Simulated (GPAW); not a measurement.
A self-consistent single point of CdS (R3m, 2 atoms in the cell) with GPAW.

Computed with PBE, GPAW PAW datasets PBE (gpaw-data 1.0.1) (plane waves; GPAW).

The change in words: lattice scaled by 0.98; kpts: 5 5 5 → 12 12 12. Reference geometry:
```yaml
crystal:
  lattice:
    - [0.00000, 2.89545, 2.89545]
    - [2.89545, 0.00000, 2.89545]
    - [2.89545, 2.89545, 0.00000]
  atoms:
    - { symbol: Cd, position: [0.00498, 0.00498, 0.00498] }
    - { symbol: S, position: [0.25000, 0.25000, 0.25000] }
```

Reference input (self-consistent single point, DFT PBE, plane waves, GPAW PAW datasets PBE (gpaw-data 1.0.1)): mode = pw; ecut = 600 eV; xc = PBE; kpts = 5 5 5; mesh shift (steps) = 0 0 0; occupations.name = fermi-dirac; occupations.width = 0.02 eV; nbands = -4; convergence.density = 1e-05 e/electron; convergence.bands = -2; symmetry.symmorphic = false; symmetry.tolerance = 0.0005. This run's input differs from it in these lines:

```diff
@@ -5,5 +5,5 @@
 atoms = Atoms(['Cd', 'S'],
-              cell=[[0.000000, 2.895450, 2.895450],
-                    [2.895450, 0.000000, 2.895450],
-                    [2.895450, 2.895450, 0.000000]],
+              cell=[[0.000000, 2.837541, 2.837541],
+                    [2.837541, 0.000000, 2.837541],
+                    [2.837541, 2.837541, 0.000000]],
               scaled_positions=[[0.004985, 0.004985, 0.004985],
@@ -14,3 +14,3 @@
             xc='PBE',
-            kpts=(5, 5, 5),
+            kpts={'size': (12, 12, 12), 'gamma': True},
             occupations=FermiDirac(0.02),
```

Output, abridged:

```
     iter     time        total  log10-change:
                         energy   eigst   dens
iter:   1 --:--:--    -6.673038   +0.72
iter:   2 --:--:--    -6.580184   -0.38  -1.14
iter:   3 --:--:--    -6.191834   -0.98  -1.17
iter:   4 --:--:--    -6.187005   -2.39  -1.59
iter:   5 --:--:--    -6.270426   -1.77  -1.58
iter:   6 --:--:--    -6.185059   -2.10  -1.80
iter:   7 --:--:--    -6.184635   -3.51  -2.62
iter:   8 --:--:--    -6.182545c  -3.30  -2.71
iter:   9 --:--:--    -6.182658c  -4.34  -3.20
iter:  10 --:--:--    -6.182665c  -5.17  -3.28
iter:  11 --:--:--    -6.182583c  -4.81  -3.29
iter:  12 --:--:--    -6.182574c  -5.39  -3.36
iter:  13 --:--:--    -6.182572c  -6.52  -4.17
iter:  14 --:--:--    -6.182572c  -7.28  -4.28
iter:  15 --:--:--    -6.182572c  -7.62c -4.14
iter:  16 --:--:--    -6.182572c  -8.31c -4.40
iter:  17 --:--:--    -6.182572c  -7.47c -4.41
iter:  18 --:--:--    -6.182572c  -8.91c -4.98
iter:  19 --:--:--    -6.182572c  -9.77c -5.32c
Converged after 19 iterations.

Dipole moment: (-3.342928, -3.342928, -3.342928) |e|*Ang

Energy contributions relative to reference atoms: (reference = -163030.738234)

Kinetic:        +25.292554
Potential:      -22.137342
External:        +0.000000
XC:              -9.471822
Entropy (-ST):   -0.000000
Local:           +0.134038
SIC:             +0.000000
--------------------------
Free energy:     -6.182572
Extrapolated:    -6.182572

Showing only first 2 kpts
 Kpt  Band  Eigenvalues  Occupancy
  0     7      4.55113    2.00000
  0     8      4.55113    2.00000
  0     9      5.84349    0.00000
  0    10     10.98630    0.00000

  1     7      4.18423    2.00000
  1     8      4.44858    2.00000
  1     9      6.82485    0.00000
  1    10     10.64653    0.00000

Fermi level: 4.90683

Gap: 1.292 eV
Transition (v -> c):
  (s=0, k=0, n=8, [-0.00, -0.00, -0.00]) -> (s=0, k=0, n=9, [-0.00, -0.00, -0.00])
No difference between direct/indirect transitions
Energy (eV): -6.182572

Forces in eV/Ang:
  0 Cd   -0.21516   -0.21516   -0.21516
  1 S     0.21614    0.21614    0.21614

Stress tensor:
    -0.057257    -0.006954    -0.006954
    -0.006954    -0.057257    -0.006954
    -0.006954    -0.006954    -0.057257
Stress (GPa, Voigt): [-9.1737 -9.1737 -9.1737 -1.1142 -1.1142 -1.1142]
```

The run converged in 19 iterations. GPAW prints stress with tension positive. Against the reference run the free energy goes up by 54.3 meV/atom, the pressure goes from 4.20 to 9.17 GPa, the largest force goes from 0.309 to 0.374 eV/Å and the gap on the mesh goes from 1.163 to 1.292 eV.

The starting cell has typed, rounded lattice constants, without a prior relaxation at this level. Its lattice was rescaled by up to half a per cent. One atom was moved a little off its site on purpose. For this run, on top of that: lattice scaled by 0.98. With a pressure of about 9 GPa the cell is away from its equilibrium volume at this level.

Cost on one core of a shared machine: roughly 2 min.
